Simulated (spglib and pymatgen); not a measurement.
# NaFeF₃: a form to analyse

An unreduced description of a crystal follows.

```cif
data_F12Fe4Na4
_chemical_formula_sum 'F12 Fe4 Na4'
_space_group_name_H-M_alt 'P 1'
_space_group_IT_number 1
_cell_length_a 9.45193
_cell_length_b 9.61152
_cell_length_c 5.40024
_cell_angle_alpha 90.000
_cell_angle_beta 55.156
_cell_angle_gamma 131.482
loop_
_space_group_symop_operation_xyz
  'x, y, z'
loop_
_atom_site_label
_atom_site_type_symbol
_atom_site_fract_x
_atom_site_fract_y
_atom_site_fract_z
_atom_site_occupancy
F1 F 0.43572 0.66246 0.61953 1
F2 F 0.86356 0.39923 0.12082 1
F3 F 0.03150 0.75824 0.27669 1
F4 F 0.48580 0.52147 0.99858 1
F5 F 0.93572 0.16246 0.87247 1
F6 F 0.98580 0.02147 0.39326 1
F7 F 0.60366 0.02147 0.77540 1
F8 F 0.36356 0.89923 0.51550 1
F9 F 0.48142 0.39923 0.50296 1
F10 F 0.98142 0.89923 0.89764 1
F11 F 0.53150 0.25824 0.02375 1
F12 F 0.10366 0.52147 0.38072 1
Fe1 Fe 0.23361 0.71035 0.94811 1
Fe2 Fe 0.73361 0.71035 0.44811 1
Fe3 Fe 0.23361 0.21035 0.44811 1
Fe4 Fe 0.73361 0.21035 0.94811 1
Na1 Na 0.05342 0.28016 0.14966 1
Na2 Na 0.55342 0.78016 0.10694 1
Na3 Na 0.91380 0.64054 0.78928 1
Na4 Na 0.41380 0.14054 0.74656 1
```

Determine the space group and list the independent atoms.

Orthorhombic, point group mmm, Pearson symbol oP20; the primitive cell holds 20 atoms. Sites, in one of the equivalent choices of origin:

Space group Pnma (No. 62); a = 5.6749 Å, b = 7.7574 Å, c = 5.4002 Å, α = 90.00°, β = 90.00°, γ = 90.00°

```tsv
atom	site	symmetry	x	y	z
Na	4c	.m.	0.0698	0.2500	0.9786
Fe	4b	-1	0.0000	0.0000	0.5000
F	4c	.m.	0.4521	0.2500	0.1265
F	8d	1	0.1889	0.5589	0.1973
```

Coordinates from mp-505066 of the Materials Project (computed, not measured). Analysis: spglib and pymatgen, 0.01 Å.
